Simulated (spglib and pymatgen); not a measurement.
# LiCe2HO3 in Immm

Space group Immm (No. 71); a = 3.500 Å, b = 3.750 Å, c = 12.554 Å, α = β = γ = 90.00°

| atom | site | symmetry | x | y | z |
|---|---|---|---|---|---|
| Li | 2a | mmm | 0.0000 | 0.0000 | 0.0000 |
| Ce | 4i | mm2 | 0.0000 | 0.0000 | 0.3618 |
| H | 2b | mmm | 0.5000 | 0.0000 | 0.0000 |
| O | 2d | mmm | 0.0000 | 0.5000 | 0.0000 |
| O | 4i | mm2 | 0.0000 | 0.0000 | 0.1769 |

The cell is strained by -2 % along [110]; perpendicular directions and fractional coordinates are kept.

**Question.** Which space group has the crystal after this change?

**Answer.** Monoclinic, point group 2/m (order 4, from 8), Pearson symbol mS14. (No energy is implied.) Sites in one of the equivalent settings:

Space group C2/m (No. 12); a = 5.0267 Å, b = 12.5540 Å, c = 3.4671 Å, α = γ = 90.00°, β = 132.44°

```
atom  site  symmetry       x       y       z
----  ----  --------  ------  ------  ------
Li      2a       2/m  0.0000  0.0000  0.0000
Ce      4g         2  0.0000  0.3618  0.0000
H       2c       2/m  0.5000  0.5000  0.5000
O       2d       2/m  0.0000  0.5000  0.5000
O       4g         2  0.0000  0.1769  0.0000
```

Coordinates from mp-24149 of the Materials Project (computed, not measured). Worked out with spglib and pymatgen to 0.01 Å.
